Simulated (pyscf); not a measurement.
PySCF, gas phase, ωB97X-D3(BJ)/def2-SVP geometries.

### Question
`[SiH3][Te][In]([Cl])[Cl]` → `[SiH3][Cl]` + `[Cl][In]=[Te]`
Surface: singlet. Broken: Cl–In, Si–Te. Formed: Cl–Si. Give ΔE‡ and ΔE from ωB97M-D3(BJ)/def2-TZVP, relative to the reactant's lowest minimum found.

### Answer
ΔE‡ = 33.6 kcal/mol, ΔE = +23.6 kcal/mol. Zero-point energy shifts the barrier by +0.1 kcal/mol. It is an elimination, with an imaginary mode of 270i cm⁻¹. On the product side the descent ends in a bound adduct, 8.1 kcal/mol under the separated species and 12.0 kcal/mol under the saddle at ωB97X-D3(BJ)/def2-TZVP. One saddle was located; it need not be the lowest between these sides. Elements past Kr carry the def2 core potentials, without spin-orbit coupling.
